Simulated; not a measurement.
Relaxation path of [Si(Me)Cl3]+ (intended: bonds 3 Cl–Si, 3 C–H, 1 C–Si) (torsions set: H6-C1-Si2-Cl3 = 0 deg). Calculation: B3LYP (VWN5)/def2-TZVP, unrestricted.

```xyz
8

C     -1.0417    -0.2030     0.0362
Si     0.8219     0.1602    -0.0286
Cl     1.8695    -1.5182     0.3924
Cl     1.3370     0.8094    -1.8737
Cl     1.2968     1.5865     1.3249
H     -1.2316    -1.2430     0.2865
H     -1.5367     0.4111     0.7833
H     -1.5152    -0.0029    -0.9209
```
Charge +1, spin multiplicity 2.

Energy above the end point at the optimiser's evaluations (trial steps that it rejected included):

```
evaluation | kcal/mol
        1 | #################### 12.09
        2 | ################## 10.58
        3 | ############## 8.27
        4 | ############################## 17.73
        5 | ###### 3.57
        6 | #### 2.43
        7 | ### 1.90
        8 | ### 1.54
        9 | # 0.72
       10 | ## 1.16
       11 | # 0.43
       12 |  0.22
       13 |  0.14
       14 |  0.03
       15 |  0.00
       16 |  0.00
       17 |  0.00
```

Distances along the way (Å):

```csv
evaluation,C1–Si2,Si2–Cl5,Si2–Cl3
1,1.90,2.02,2.02
4,2.13,2.11,2.11
7,2.25,2.00,2.00
10,2.21,2.00,2.00
13,2.18,2.00,2.00
17,2.18,2.00,2.00
```

Outcome: the intended bonds are there; minimum (C3v). <S²> = 0.75.
